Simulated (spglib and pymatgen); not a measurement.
**CsLi₂Cl₃ structure problem**

This cell was written in a non-standard basis with a shifted origin.

```
CsLi2Cl3
1.0
   -1.17254    -5.52599    -3.78562
    9.23096    -5.92923     5.79593
   -4.76137    -2.46039     5.06628
Cl Cs Li
12 4 8
Direct
  0.63705   0.33738   0.18783
  0.25409   0.83738   0.68783
  0.13705   0.34342   0.48697
  0.94557   0.09040   0.77202
  0.25409   0.84342   0.18783
  0.44557   0.59040   0.90278
  0.44557   0.09040   0.40278
  0.94557   0.59040   0.27202
  0.75409   0.83738   0.48697
  0.13705   0.33738   0.98697
  0.63705   0.34342   0.68783
  0.75409   0.84342   0.98697
  0.94557   0.09040   0.28099
  0.44557   0.09040   0.89381
  0.94557   0.59040   0.78099
  0.44557   0.59040   0.39381
  0.95702   0.27622   0.73652
  0.43412   0.90458   0.43828
  0.45702   0.40458   0.93828
  0.93412   0.77622   0.23652
  0.43412   0.77622   0.93828
  0.95702   0.40458   0.23652
  0.45702   0.27622   0.43828
  0.93412   0.90458   0.73652
```

Question: Reduce this cell to its standard setting and name the space group.

Answer: Orthorhombic, point group mmm, Pearson symbol oP24; the primitive cell holds 24 atoms. Sites, in one of the equivalent choices of origin:

Space group Pbcn (No. 60); a = 12.4080 Å, b = 7.3750 Å, c = 6.8002 Å, α = β = γ = 90.00°

| atom | site | symmetry | x | y | z |
|---|---|---|---|---|---|
| Cs | 4c | .2. | 0.0000 | 0.1936 | 0.2500 |
| Li | 8d | 1 | 0.3142 | 0.1491 | 0.2614 |
| Cl | 8d | 1 | 0.2530 | 0.3996 | 0.4415 |
| Cl | 4c | .2. | 0.0000 | 0.6846 | 0.2500 |

Coordinates from mp-1190687 of the Materials Project (computed, not measured). Analysis: spglib and pymatgen, 0.01 Å.
